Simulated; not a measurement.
Troubleshooting the program: a failed run on CaMg₆Cd (Amm2, 8 atoms in the cell). The aim is a self-consistent single point with DFT, r2SCAN, plane waves, default PAW files made with PBE.

This input was run:

Input for the program:
```yaml
# CaMg6Cd
crystal:
  lattice:
    - [5.20164000, 0.00000000, 0.00000000]
    - [0.00000000, 3.31492000, 5.72149500]
    - [0.00000000, -3.31492000, 5.72149500]
  atoms:
    - { symbol: Ca, position: [0.00000000, 0.83096000, 0.83096000] }
    - { symbol: Mg, position: [0.00000000, 0.33493000, 0.82835000] }
    - { symbol: Mg, position: [0.00000000, 0.82835000, 0.33493000] }
    - { symbol: Mg, position: [0.00000000, 0.33601000, 0.33601000] }
    - { symbol: Mg, position: [0.50000000, 0.17634000, 0.66244000] }
    - { symbol: Mg, position: [0.50000000, 0.66244000, 0.17634000] }
    - { symbol: Mg, position: [0.50000000, 0.16695000, 0.16695000] }
    - { symbol: Cd, position: [0.50000000, 0.66401000, 0.66401000] }
basis:
  ecutwfc: 50
kpoints:
  mp_grid:
    grid: [4, 3, 3]
hamiltonian:
  xc: r2scan
  pseudopotentials:
    kind: paw
scf:
  occupations:
    method: gaussian
    width: 0.05
output:
  forces: true
  eigenvalues: true
  stress: true
```

Output (repeated stretches shortened):

```
SCF iter   1: F=—  HF=-18861.019120 eV  |F-HF|=—  |Δ(HF+E_count)|=         —  Δρ=1.55e0  dr2=3.59e3  dr2_τ=5.19e1  ethr=1.77e-3  ⟨swp⟩=1.0  Hψ=1905  notcnv=0
all-band conjugate gradients solve this SCF's bands
preconditioner: auto → LDOS
SCF iter   2: F=—  HF=-15646.652619 eV  |F-HF|=—  |Δ(HF+E_count)|=    3.21e3  Δρ=1.35e-1  dr2=7.46e1  dr2_τ=8.85e0  ethr=1.77e-3  ⟨swp⟩=8.8  Hψ=3652  notcnv=0  defer=40
   [... lines left out ...]
SCF iter   9: F=—  HF=-15629.903377 eV  |F-HF|=—  |Δ(HF+E_count)|=   5.74e-5  Δρ=5.06e-5  dr2=1.17e-5  dr2_τ=1.02e-7  ethr=2.24e-7  ⟨swp⟩=2.0  Hψ=993  notcnv=0  defer=41
SCF iter  10: F=—  HF=-15629.903376 eV  |F-HF|=—  |Δ(HF+E_count)|=   6.07e-7  Δρ=1.34e-5  dr2=7.16e-7  dr2_τ=3.75e-9  ethr=1.30e-8  ⟨swp⟩=2.0  Hψ=931  notcnv=0  defer=41
SCF iter  11: F=-15629.903376 eV  HF=-15629.903376 eV  |F-HF|=3.83e-8  |Δ(HF+E_count)|=   2.38e-7  Δρ=4.20e-6  dr2=6.19e-8  dr2_τ=3.55e-10  ethr=1.11e-10  ⟨swp⟩=13.5  Hψ=2824  notcnv=0
Error: refused after 11 iterations: one_centre_occupation = 2.16e0 (threshold 2.00e0); read on the Mg atom at site 5 (counted from 0), in its partial waves of l = 1. The loop had accepted its state. The figure is how many electrons the atom's PAW partial-wave expansion lays in one spin orbital inside its sphere. Of a state that the partial waves describe, at an atom whose sphere does not reach far into another's, it is at most what a level can hold: about one, and more with the corrected tetrahedra; the threshold leaves room over one. Most likely the run has filled a ghost state, a level that the dataset's projectors bind and the atom lacks (a dataset that is sound under one [...]
```

Diagnose the run.

The fault is this: a cutoff meant in Ry typed as a bare number, read as eV. A bare number is read in the key's own unit, and eV, Ry (13.6 eV) and Ha (27.2 eV) lie far apart, so the setting ends up far from the one that was meant. To fix it, convert the value to the unit that the key expects. The run ended without a result after 11 iterations.

The sound input it was made from differs as follows (other fixes are possible):
```diff
-basis:
-  ecutwfc: 50
```

With that input, the run converged in 8 iterations: free energy E − TS (on the zero of these files) -21648.3100 eV; Fermi level (on the code's own zero) 6.43 eV; pressure -0.75 GPa; largest force (vector length) 0.119 eV/Å (DFT, r2SCAN, plane waves, default PAW files made with PBE).

On the sound input: the starting cell comes from a database of computed structures (which also holds hypothetical and non-ambient phases and stackings), without a prior relaxation at this level. The program's pressure includes its estimate of the finite-basis (Pulay) stress.
